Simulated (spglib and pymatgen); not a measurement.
Space group Pnma (No. 62); a = 13.0328 Å, b = 8.0186 Å, c = 6.1718 Å, α = β = γ = 90.00°

```
atom  site  symmetry       x       y       z
----  ----  --------  ------  ------  ------
Li      8d         1  0.1675  0.0335  0.1106
Li      4b        -1  0.0000  0.0000  0.5000
P       4c       .m.  0.4105  0.2500  0.3476
S       4c       .m.  0.1002  0.7500  0.1753
S       4c       .m.  0.0593  0.2500  0.2724
S       8d         1  0.3461  0.0365  0.2290
```

Task: List the spots of the zero-order Laue zone for the beam along [110].

Result: one of each Friedel pair, out to 0.59 1/Å (kinematic intensities, thin crystal, no double diffraction; above 0.5 % of the strongest):

```tsv
hkl	g (1/Å)	d (Å)	I (%)
1 -1 1	0.218	4.579	2.8
1 -1 -1	0.218	4.579	2.8
2 -2 0	0.293	3.415	43
002	0.324	3.086	100
2 -2 1	0.335	2.988	39
2 -2 -1	0.335	2.988	39
2 -2 2	0.437	2.290	18
2 -2 -2	0.437	2.290	18
3 -3 1	0.468	2.136	5.8
3 -3 -1	0.468	2.136	5.8
1 -1 3	0.508	1.970	4.0
1 -1 -3	0.508	1.970	4.0
2 -2 3	0.567	1.762	23
2 -2 -3	0.567	1.762	23
4 -4 0	0.586	1.707	12
```

The structure is the DFT-relaxed one (GGA, GGA+U or r2SCAN) of Materials Project entry mp-985583. By spglib and pymatgen, symprec 0.01 Å.
